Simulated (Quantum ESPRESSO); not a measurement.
```
CELL_PARAMETERS angstrom
      0.00000     4.54213     4.54213
      4.54213     0.00000     4.54213
      4.54213     4.54213     0.00000
ATOMIC_POSITIONS crystal
  Cs 0.75000 0.75000 0.75000
  Cs 0.25000 0.25000 0.25000
  Li 0.50000 0.50000 0.50000
  Bi 0.00000 0.00000 0.00000
  F  0.74695 0.25305 0.25305
  F  0.25305 0.74695 0.74695
  F  0.25305 0.74695 0.25305
  F  0.74695 0.25305 0.74695
  F  0.25305 0.25305 0.74695
  F  0.74695 0.74695 0.25305
```
The geometry is a computed Materials Project entry, not a measured one. It is Cs2LiBiF6 in Fm-3m; whether this form has been observed was not checked. Stability against distortions was not tested.

A lattice sum over point charges, one formal value an element (Cs +1, Li +1, Bi +3, F -1), with no Sternheimer factor, costs far less than a self-consistent run. Taken along the main axis of each site's self-consistent tensor, it gives:

```
site                         V along that axis, point charges (a.u.)
---------------------------  ---------------------------------------
F (atoms 5, 6, 7, 8, 9, 10)                                    0.066
```

Task: How do the values of PBE PAW (JTH datasets; density from pw.x of a modified build of Quantum ESPRESSO, gradients reconstructed from it by a script) compare?

Result: 
```
site  Vzz, PAW (a.u.)  PAW over point charges
----  ---------------  ----------------------
F               0.638                     9.7
```
  Cores are frozen. Against all-electron runs on small test molecules, this scheme's |Vzz| missed by −6 to +4 % (−29 % in KF) on F.
